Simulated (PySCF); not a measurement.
Gas-phase reaction: InCl3 + 3 ClF ⇌ InF3 + 6 Cl

Method: PySCF energies plus ideal-gas RRHO corrections (1 bar). † marks an energy on the PBE0/def2-TZVP geometry and frequencies; other levels use their own. MP2 and CCSD(T) freeze the core. Open shells (unrestricted): Cl (multiplicity 2); the rest are closed-shell singlets. Spin-orbit splitting is ignored; it lowers the true energy and changes the entropy of Cl. In: scalar-relativistic def2 core potential, no spin-orbit coupling. MP2 isn't extrapolated to the basis-set limit. CCSD(T) isn't extrapolated to the basis-set limit.

| level | ΔH°(298 K), kJ |
|---|---|
| BLYP/def2-TZVP† | ___ |
| CCSD(T)/def2-SVP† | 361 |
| MP2/def2-TZVPP† | ___ |
| PBE/def2-SVP | 605 |
| ωB97X-V/def2-TZVP† | 552 |

### Question
Some entries are withheld; supply them.

### Answer

- BLYP/def2-TZVP†, ΔH°(298 K), kJ: 526
- MP2/def2-TZVPP†, ΔH°(298 K), kJ: 528
